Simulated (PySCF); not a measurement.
Gas-phase reaction: vinylsilane + C₄H₁₀ (n-butane) → SiH₂ + 2 C₃H₇ (i-propyl)

Computed with PySCF and rigid-rotor harmonic-oscillator thermochemistry at 1 bar. S°(298 K) at PBE0/def2-TZVP differs from the NASA 1993 table for C₄H₁₀ (n-butane) (-9 J/mol/K); whether the harmonic model or the table's entry is off was not settled. † marks an energy on the PBE0/def2-TZVP geometry and frequencies; other levels use their own. MP2 freezes the core. 6-31G* has spherical d functions here. Open shells (unrestricted): C₃H₇ (i-propyl) (multiplicity 2); the rest are closed-shell singlets. B3LYP is the form with VWN-RPA correlation. MP2 isn't extrapolated to the basis-set limit; its ΔH°(298 K) is 485.0 kJ in def2-SVP and 505.9 kJ in def2-TZVPP. The harmonic model lacks anharmonicity and excited electronic states, which grow with temperature; levels with a mode under 35 cm⁻¹ are left out. Internal rotation in vinylsilane, C₄H₁₀ (n-butane), C₃H₇ (i-propyl) is treated as a harmonic vibration of one conformer, which makes the entropy rough.

```json
[
 {"level": "B3LYP/6-31G*", "ΔE electronic, kJ": "455", "ΔH°(298 K), kJ": "434", "ΔS°(298 K), J/K": "207", "ΔG°(1800 K), kJ": "64"},
 {"level": "HF/def2-TZVP†", "ΔE electronic, kJ": "378", "ΔH°(298 K), kJ": "358", "ΔS°(298 K), J/K": "209", "ΔG°(1800 K), kJ": "-15"},
 {"level": "M06-2X/def2-TZVP†", "ΔE electronic, kJ": "488", "ΔH°(298 K), kJ": "468", "ΔS°(298 K), J/K": "209", "ΔG°(1800 K), kJ": "94"},
 {"level": "MP2/def2-TZVPP†", "ΔE electronic, kJ": "526", "ΔH°(298 K), kJ": "506", "ΔS°(298 K), J/K": "209", "ΔG°(1800 K), kJ": "132"},
 {"level": "PBE/def2-SVP", "ΔE electronic, kJ": "466", "ΔH°(298 K), kJ": "446", "ΔS°(298 K), J/K": "207", "ΔG°(1800 K), kJ": "75"},
 {"level": "PBE/def2-TZVP†", "ΔE electronic, kJ": "466", "ΔH°(298 K), kJ": "446", "ΔS°(298 K), J/K": "209", "ΔG°(1800 K), kJ": "72"},
 {"level": "PBE0/def2-SVP†", "ΔE electronic, kJ": "462", "ΔH°(298 K), kJ": "443", "ΔS°(298 K), J/K": "209", "ΔG°(1800 K), kJ": "69"},
 {"level": "PBE0/def2-TZVP", "ΔE electronic, kJ": "466", "ΔH°(298 K), kJ": "447", "ΔS°(298 K), J/K": "209", "ΔG°(1800 K), kJ": "73"}
]
```
ΔH° is lowest at HF/def2-TZVP† and highest at MP2/def2-TZVPP†. No reference value is set beside these.
